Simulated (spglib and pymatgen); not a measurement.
**YAgS2: a form to analyse**

A powder of YAgS₂ is trigonal.

Simulated powder pattern, Fe Kα, λ = 1.93735 Å (kinematic, ideal powder, no thermal factors, no anomalous dispersion; the 18 strongest lines at most, above 1 %, up to 2θ = 90°):

| 2θ (°) | I/Imax (%) |
|---|---|
| 16.05 | 8.6 |
| 32.42 | 23 |
| 33.19 | 100 |
| 34.53 | 31 |
| 39.48 | 14 |
| 42.87 | 29 |
| 51.03 | 51 |
| 55.67 | 36 |
| 58.44 | 46 |
| 67.88 | 4.6 |
| 68.43 | 18 |
| 68.88 | 13 |
| 69.68 | 4.1 |
| 75.15 | 5.7 |
| 80.05 | 3.7 |
| 81.23 | 14 |
| 83.72 | 6.7 |
| 84.98 | 11 |

### Question
Assign Miller indices and find the cell.

### Answer
Centring R, a = 3.9689 Å, b = 3.9689 Å, c = 20.8184 Å, α = 90.00°, β = 90.00°, γ = 120.00°. Lines: 16.05° (0003), 32.42° (0006), 33.19° (1 0 -1 1), 34.53° (0 1 -1 2), 39.48° (1 0 -1 4), 42.87° (0 1 -1 5), 51.03° (1 0 -1 7), 55.67° (0 1 -1 8), 58.44° (1 1 -2 0), 67.88° (0 0 0 12), 68.43° (1 1 -2 6), 68.88° (0 2 -2 1), 69.68° (2 0 -2 2), 75.15° (2 0 -2 5), 80.05° (1 1 -2 9), 81.23° (0 2 -2 7), 83.72° (1 0 -1 13), 84.98° (2 0 -2 8). The structure behind the pattern has space group R3m, hexagonal axes (No. 160); the lines alone need not fix it.

Coordinates from mp-1096795 of the Materials Project (computed, not measured). By spglib and pymatgen, symprec 0.01 Å.
